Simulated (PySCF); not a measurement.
trifluoroiodomethane (CF3I), singlet, at a GFN2-xTB geometry (all electrons, no relativity); PySCF with HF/3-21G.

PySCF was given this input:
```python
from pyscf import gto, scf

mol = gto.Mole()
mol.atom = '''
    F    -1.665358    1.188752   -0.236408
    C    -1.182197   -0.023551   -0.030908
    F    -1.667417   -0.476626    1.111300
    F    -1.605462   -0.810502   -1.004000
    I     0.972402    0.019372    0.025423
'''
mol.basis = '3-21g'
mol.charge = 0
mol.spin = 0
mol.verbose = 4
mol.build()

mf = scf.RHF(mol)
mf.kernel()
```

Q: What does PySCF print? Leave out banner, timings and long lists.

A: 
```
PySCF version 2.14.0

[INPUT] verbose = 4
[INPUT] num. atoms = 5
[INPUT] num. electrons = 86
[INPUT] charge = 0
[INPUT] spin (= nelec alpha-beta = 2S) = 0
[INPUT] symmetry False subgroup None
[INPUT] Mole.unit = angstrom
[INPUT] Symbol           X                Y                Z      unit          X                Y                Z       unit  Magmom
[INPUT]  1 F     -1.665358000000   1.188752000000  -0.236408000000 AA   -3.147070519353   2.246415710029  -0.446746373656 Bohr   0.0
[INPUT]  2 C     -1.182197000000  -0.023551000000  -0.030908000000 AA   -2.234028555282  -0.044504939960  -0.058407655058 Bohr   0.0
[INPUT]  3 F     -1.667417000000  -0.476626000000   1.111300000000 AA   -3.150961465444  -0.900692603847   2.100052642229 Bohr   0.0
[INPUT]  4 F     -1.605462000000  -0.810502000000  -1.004000000000 AA   -3.033883483396  -1.531626803412  -1.897285029063 Bohr   0.0
[INPUT]  5 I      0.972402000000   0.019372000000   0.025423000000 AA    1.837573462979   0.036607774485   0.048042507265 Bohr   0.0

nuclear repulsion = 464.344934414998
number of shells = 33
number of NR pGTOs = 141
number of NR cGTOs = 67
basis = 3-21g
ecp = {}

******** <class 'pyscf.scf.hf.RHF'> ********
method = RHF
initial guess = minao
damping factor = 0
level_shift factor = 0
DIIS = <class 'pyscf.scf.diis.CDIIS'>
diis_start_cycle = 1
diis_space = 8
diis_damp = 0
SCF conv_tol = 1e-09
SCF conv_tol_grad = None
SCF max_cycles = 50
direct_scf = True
direct_scf_tol = 1e-13
Set gradient conv threshold to 3.16228e-05
Initial guess from minao.
init E= -7204.52257927462
  HOMO = -0.38443387524169  LUMO = 0.0246335751003963  gap/eV = 11.13129
cycle= 1 E= -7221.42543434011  delta_E= -16.9  |g|= 0.913  |ddm|= 2.41
  HOMO = -0.38795677024042  LUMO = -0.0337690145802014  gap/eV = 9.63794
cycle= 2 E= -7221.58576755644  delta_E= -0.16  |g|= 0.578  |ddm|= 1.46
  HOMO = -0.400670744763496  LUMO = 0.0529761917092957  gap/eV = 12.34436
cycle= 3 E= -7221.65016902583  delta_E= -0.0644  |g|= 0.0486  |ddm|= 0.458
  HOMO = -0.403781708699364  LUMO = 0.0670029410429098  gap/eV = 12.81070
cycle= 4 E= -7221.65112119959  delta_E= -0.000952  |g|= 0.0145  |ddm|= 0.102
  HOMO = -0.402666113989651  LUMO = 0.0668456567789191  gap/eV = 12.77607
cycle= 5 E= -7221.65121686963  delta_E= -9.57e-05  |g|= 0.00329  |ddm|= 0.0348
  HOMO = -0.403225863117784  LUMO = 0.06638672787179  gap/eV = 12.77881
cycle= 6 E= -7221.65122226263  delta_E= -5.39e-06  |g|= 0.000387  |ddm|= 0.00828
  HOMO = -0.403183858865737  LUMO = 0.0665569210667574  gap/eV = 12.78230
cycle= 7 E= -7221.65122234918  delta_E= -8.66e-08  |g|= 5.21e-05  |ddm|= 0.000987
  HOMO = -0.403193438023345  LUMO = 0.0665385189481054  gap/eV = 12.78206
cycle= 8 E= -7221.65122235049  delta_E= -1.3e-09  |g|= 1.32e-05  |ddm|= 8.48e-05
  HOMO = -0.403192241682936  LUMO = 0.0665391302020293  gap/eV = 12.78204
cycle= 9 E= -7221.65122235055  delta_E= -6.37e-11  |g|= 2.79e-06  |ddm|= 2.56e-05
  HOMO = -0.403192877380791  LUMO = 0.0665389484186614  gap/eV = 12.78205
Extra cycle  E= -7221.65122235057  delta_E= -1.64e-11  |g|= 1.19e-06  |ddm|= 4.23e-06
converged SCF energy = -7221.65122235057
```
